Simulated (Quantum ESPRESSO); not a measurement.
Field gradients of BaSrMgH6 from a PBE PAW density (pw.x of a modified build of Quantum ESPRESSO, JTH datasets) with the all-electron reconstruction of Petrilli and co-workers. The input of pw.x:

```
&CONTROL
  calculation = 'scf'
  prefix = 'x'
  pseudo_dir = './pseudo'
  outdir = './out'
  tprnfor = .true.
/
&SYSTEM
  ibrav = 0
  nat = 9
  ntyp = 4
  ecutwfc = 60
  ecutrho = 240
  occupations = 'fixed'
  nbnd = 22
/
&ELECTRONS
  conv_thr = 1e-11
/
ATOMIC_SPECIES
Ba 137.327 Ba.GGA_PBE-JTH.UPF
Sr 87.620 Sr.GGA_PBE-JTH.UPF
Mg 24.305 Mg.GGA_PBE-JTH.UPF
H 1.008 H.GGA_PBE-JTH.UPF
CELL_PARAMETERS angstrom
    5.622931483118     0.000000000000     0.000000000000
   -2.811465741559     4.869601508119     0.000000000000
    0.000000000000     0.000000000000     4.395403874000
ATOMIC_POSITIONS crystal
Ba     0.666666666700     0.333333333300     0.268721955700
Sr     0.333333333367     0.666666666633     0.747066081200
Mg     0.000000000033    -0.000000000033    -0.004372163000
H      0.827135918050     0.654271836000     0.768046570600
H      0.175957569100     0.351915138100     0.228148138100
H      0.345728164000     0.172864081950     0.768046570600
H      0.648084861900     0.824042430900     0.228148138100
H      0.827135918050     0.172864081950     0.768046570600
H      0.175957569100     0.824042430900     0.228148138100
K_POINTS automatic
5 5 6 0 0 0
```
The cell was made here from a computed Materials Project entry: one of 2 Sr replaced by Ba, cell and atoms relaxed (PBE without dispersion, pw.x of Quantum ESPRESSO, symmetry kept). The parent is Sr2MgH6 in P-3m1; whether this form has been observed was not checked. The swapped cell is a model, not a known phase. Stability against distortions was not tested.

Vzz is the sum of three terms, each taken along its main axis: the smooth valence density, the ions (nucleus and frozen core) with the augmentation charges of all other spheres, and the all-electron minus smooth density in the atom's own sphere. The split hangs on the datasets.  Cores are frozen. Against all-electron runs on small test molecules, this scheme's |Vzz| missed by −3 to +1 % on H. Ba, Sr, Mg had no test against all-electron runs. Spin–orbit coupling is left out, a limit on Ba.

```json
[
 {"site": "Ba (atom 1)", "smooth valence density": "-0.025", "ions and other spheres": "0.019", "own sphere": "(withheld)", "Vzz (a.u.)": "(withheld)"},
 {"site": "Sr (atom 2)", "smooth valence density": "-0.014", "ions and other spheres": "0.009", "own sphere": "(withheld)", "Vzz (a.u.)": "(withheld)"},
 {"site": "Mg (atom 3)", "smooth valence density": "0.121", "ions and other spheres": "-0.116", "own sphere": "(withheld)", "Vzz (a.u.)": "(withheld)"},
 {"site": "H1 (atoms 4, 6, 8)", "smooth valence density": "-0.053", "ions and other spheres": "0.085", "own sphere": "(withheld)", "Vzz (a.u.)": "(withheld)"},
 {"site": "H2 (atoms 5, 7, 9)", "smooth valence density": "0.000", "ions and other spheres": "0.023", "own sphere": "(withheld)", "Vzz (a.u.)": "(withheld)"}
]
```

### Question
Some entries are withheld; supply them.

### Answer

- Ba (atom 1), own sphere: -0.574
- Ba (atom 1), Vzz (a.u.): -0.580
- Sr (atom 2), own sphere: -0.234
- Sr (atom 2), Vzz (a.u.): -0.238
- Mg (atom 3), own sphere: 0.091
- Mg (atom 3), Vzz (a.u.): 0.097
- H1 (atoms 4, 6, 8), own sphere: 0.000
- H1 (atoms 4, 6, 8), Vzz (a.u.): 0.032
- H2 (atoms 5, 7, 9), own sphere: 0.000
- H2 (atoms 5, 7, 9), Vzz (a.u.): 0.022
